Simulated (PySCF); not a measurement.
Highest occupied level (eV) of eight compounds of closed-shell metals: PBE beside CAM-B3LYP, computed with PySCF for isolated molecules in the bases named; differences from unrounded values. The eight are the first of their class met in an unordered collection, after screening for sound electronic states; none was chosen by its value. Each molecule has one DFT geometry for both levels.

```
molecule                                                                                                                                          basis  CAM-B3LYP    PBE  difference
-------------------------------------------------------------------------------------------------------------------------------------------  ----------  ---------  -----  ----------
C2H5AlF2, SMILES [F][Al]([CH2]C)[F]                                                                                                           def2-TZVP      -9.95  -7.23        2.73
Al(H)(Br)(OMe) (CH4AlBrO), SMILES C[O][AlH][Br]                                                                                               def2-TZVP      -9.79    ___         ___
Al(H)(OMe)(SeH) (CH5AlOSe), SMILES C[O][AlH][SeH]                                                                                             def2-TZVP      -8.58    ___         ___
Al2(mu-OH)2(H)4 (Al2H6O2), SMILES [OH][AlH2].[OH][AlH2] (of the two monomers; the molecule is their bridged dimer), neutral, multiplicity 1   def2-TZVP      -9.11  -6.40        2.71
Al(AsH2)(Me)(OH) (CH6AlAsO), SMILES [CH3][Al]([OH])[AsH2]                                                                                     def2-TZVP      -8.14  -5.89        2.26
Mg(Br)(SMe) (CH₃BrMgS), SMILES [S]([Mg][Br])C                                                                                                 def2-TZVP      -8.10  -5.63        2.47
Al(H)(Et)(OMe) (C3H9AlO), SMILES C[CH2][AlH][O]C                                                                                              def2-TZVP      -8.86    ___         ___
Mg(Br)(OMe) (CH3BrMgO), SMILES [O](C)[Mg][Br]                                                                                                def2-TZVPD      -8.92  -5.94        2.99
```

Question: Some entries are withheld; supply them. (Estimate from the structure and the level; the computed values follow.)

Answer: 
- Al(H)(OMe)(SeH) (CH5AlOSe), SMILES C[O][AlH][SeH], PBE: -6.18
- Al(H)(OMe)(SeH) (CH5AlOSe), SMILES C[O][AlH][SeH], difference: 2.40
- Al(H)(Et)(OMe) (C3H9AlO), SMILES C[CH2][AlH][O]C, PBE: -6.18
- Al(H)(Et)(OMe) (C3H9AlO), SMILES C[CH2][AlH][O]C, difference: 2.68
- Al(H)(Br)(OMe) (CH4AlBrO), SMILES C[O][AlH][Br], PBE: -6.90
- Al(H)(Br)(OMe) (CH4AlBrO), SMILES C[O][AlH][Br], difference: 2.89

PBE lies below CAM-B3LYP in 0 and above it in 8 of the eight; the mean signed difference is 2.64 and the largest 2.99 eV.
